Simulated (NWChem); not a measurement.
System meant: MgHSeF; SMILES [F][Mg][SeH]

NWChem input:

```
start job
memory heap 200 mb stack 900 mb global 1100 mb
geometry units angstroms noautosym nocenter noautoz
  Mg     0.024374    -1.130512     0.000481
  F      0.003123    -2.888181    -0.002195
  Se     0.075509     1.285960     0.004306
  H     -1.398918     1.309085    -0.032820
end
basis spherical
  * library def2-svp
end
dft
  xc xtpss03 ctpss03
  iterations 150
end
property
  shielding
end
task dft property
```

End of the output:

```
 Vector   31  Occ=0.000000D+00  E=-1.480404D-02
              MO Center=  1.4D-02, -8.3D-01,  2.5D-04, r^2= 5.6D+00
   Bfn.  Coefficient  Atom+Function         Bfn.  Coefficient  Atom+Function
  ----- ------------  ---------------      ----- ------------  ---------------
    13      0.858479  1 Mg pz                49     -0.369800  3 Se pz
    10      0.269439  1 Mg pz                46     -0.172805  3 Se pz
     7      0.160899  1 Mg pz                15      0.156350  1 Mg d -1
    24      0.148503  2 F  pz                27     -0.114863  2 F  pz
    43      0.110411  3 Se pz                61     -0.057233  3 Se d -1

 center of mass
 --------------
 x =   0.07984387 y =   0.32008932 z =   0.00425241

 moments of inertia (a.u.)
 ------------------
        1135.028893269138         -14.661196658377          -0.215679382243
         -14.661196658377           7.925216204323          -1.622148820430
          -0.215679382243          -1.622148820430        1142.939656976273

     Multipole analysis of the density
     ---------------------------------

     L   x y z        total         alpha         beta         nuclear
     -   - - -        -----         -----         ----         -------
     0   0 0 0     -0.000000    -28.000000    -28.000000     56.000000

     1   1 0 0     -0.179113     -1.496442     -1.496442      2.813770
     1   0 1 0      0.314266     -5.013112     -5.013112     10.340490
     1   0 0 1     -0.003851     -0.096035     -0.096035      0.188219

     2   2 0 0    -21.948983    -14.827747    -14.827747      7.706511
     2   1 1 0     -0.941575     -2.360436     -2.360436      3.779296
     2   1 0 1      0.079358     -0.062179     -0.062179      0.203716
     2   0 2 0    -36.392361   -283.080346   -283.080346    529.768332
     2   0 1 1     -0.036806     -0.368075     -0.368075      0.699344
     2   0 0 2    -25.149676    -12.577969    -12.577969      0.006263

          -----------------------------------------
          Chemical Shielding Tensors (GIAO, in ppm)
          -----------------------------------------

 ------------------------------------------------------------------------
  xtpss03: d2 not coded                    0
 ------------------------------------------------------------------------
 ------------------------------------------------------------------------
  current input line :
    19: task dft property
 ------------------------------------------------------------------------
 ------------------------------------------------------------------------
 This error has not yet been assigned to a category
 ------------------------------------------------------------------------
 For more information see the NWChem manual at https://nwchemgit.github.io

0: xtpss03: d2 not coded:Received an Error in Communication
```

### Question
What is wrong, and how is it mended?

### Answer
The program stopped with an error. Cause: this functional's second derivatives, which shieldings need, aren't coded here; the fix takes a hybrid GGA instead. This input runs:
```
start job
memory heap 200 mb stack 900 mb global 1100 mb
geometry units angstroms noautosym nocenter noautoz
  Mg     0.024374    -1.130512     0.000481
  F      0.003123    -2.888181    -0.002195
  Se     0.075509     1.285960     0.004306
  H     -1.398918     1.309085    -0.032820
end
basis spherical
  * library def2-svp
end
dft
  xc pbe0
  iterations 150
end
property
  shielding
end
task dft property
```
It converges to -2701.25843 Ha (PBE0/def2-SVP, GIAO).
